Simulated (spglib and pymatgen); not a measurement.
Space group P6₃/mcm (No. 193); a = 9.678 Å, b = 9.678 Å, c = 6.511 Å, α = 90.00°, β = 90.00°, γ = 120.00°

```tsv
atom	site	symmetry	x	y	z
Nd	6g	m2m	0.3793	0.3793	0.2500
Mn	2b	-3.m	0.0000	0.0000	0.0000
Bi	4d	3.2	0.3333	0.6667	0.0000
Bi	6g	m2m	0.2547	0.2547	0.7500
```

### Question
What layers does a cut along (001) meet, and what is the surface unit cell?

### Answer
Surface mesh 9.678 Å × 9.678 Å, angle 120.0°, area 81.12 Å². The stacking repeats (up to a lateral shift) every 6.511 Å. Layers (atoms within 0.1 Å grouped), per mesh:

```tsv
layer	height (Å)	atoms	gap to next (Å)
1	0.00	Bi2 Mn	1.63
2	1.63	Bi3 Nd3	1.63
3	3.26	Bi2 Mn	1.63
4	4.88	Bi3 Nd3	1.63
```

Coordinates from mp-569606 of the Materials Project (computed, not measured). Worked out with spglib and pymatgen to 0.01 Å.
